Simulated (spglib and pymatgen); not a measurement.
Total pair distribution g(r) of the ideal crystal, all pairs weighted alike, broadened by a Gaussian of σ = 0.08 Å:

```
r (Å) | g(r)
      0.9 |  0.00
      1.0 |  0.02
      1.1 | #### 0.48
      1.2 | ######################### 2.70
      1.3 | ############################## 3.28
      1.4 | ######## 0.85
      1.5 |  0.05
      1.6 |  0.00
      1.7 |  0.00
      1.8 |  0.00
      1.9 |  0.01
      2.0 | # 0.12
      2.1 | ###### 0.64
      2.2 | ############# 1.40
      2.3 | ################### 2.11
      2.4 | ################# 1.85
      2.5 | ##### 0.52
      2.6 |  0.04
      2.7 |  0.00
      2.8 |  0.02
      2.9 | ## 0.17
      3.0 | ### 0.37
      3.1 | ####### 0.73
      3.2 | ############### 1.60
      3.3 | ##################### 2.30
      3.4 | ####################### 2.49
      3.5 | #################### 2.24
      3.6 | ############# 1.43
      3.7 | ####### 0.79
      3.8 | ##### 0.54
      3.9 | ##### 0.53
      4.0 | ######### 0.97
      4.1 | ############# 1.45
      4.2 | ########### 1.19
      4.3 | ######### 0.97
      4.4 | ########## 1.11
      4.5 | ########### 1.17
      4.6 | ########### 1.16
      4.7 | ########## 1.06
      4.8 | ######## 0.86
      4.9 | ###### 0.64
      5.0 | ##### 0.57
      5.1 | #### 0.45
      5.2 | #### 0.42
      5.3 | ####### 0.75
      5.4 | ############ 1.35
      5.5 | ########### 1.24
      5.6 | ######## 0.88
      5.7 | ####### 0.77
      5.8 | ######### 0.97
      5.9 | ########### 1.20
      6.0 | ########## 1.09
```

Task: Which structure gives this pair distribution?
A) Na4GeO4, P-1 (No. 2), a = 5.6576 Å, b = 5.6637 Å, c = 8.5459 Å, α = 81.35°, β = 71.36°, γ = 68.11°
B) NaCO3, P2₁/c (No. 14), a = 3.4606 Å, b = 9.1516 Å, c = 8.2132 Å, α = γ = 90.00°, β = 108.11°
C) NaIO3, Pnma (No. 62), a = 6.3727 Å, b = 8.0074 Å, c = 5.7129 Å, α = β = γ = 90.00°
D) NaTaO3, Cmcm (No. 63), a = 7.7255 Å, b = 7.8077 Å, c = 7.8203 Å, α = β = γ = 90.00°

Result: B, NaCO3, P2₁/c (No. 14), a = 3.4606 Å, b = 9.1516 Å, c = 8.2132 Å, α = γ = 90.00°, β = 108.11°

Other candidates: NaTaO3, DFT-relaxed, Materials Project mp-4699; Na4GeO4, DFT-relaxed, Materials Project mp-2970; NaIO3, DFT-relaxed, Materials Project mp-22989.

Structure: Materials Project mp-727242, relaxed with DFT. (spglib and pymatgen; tolerance 0.01 Å.)
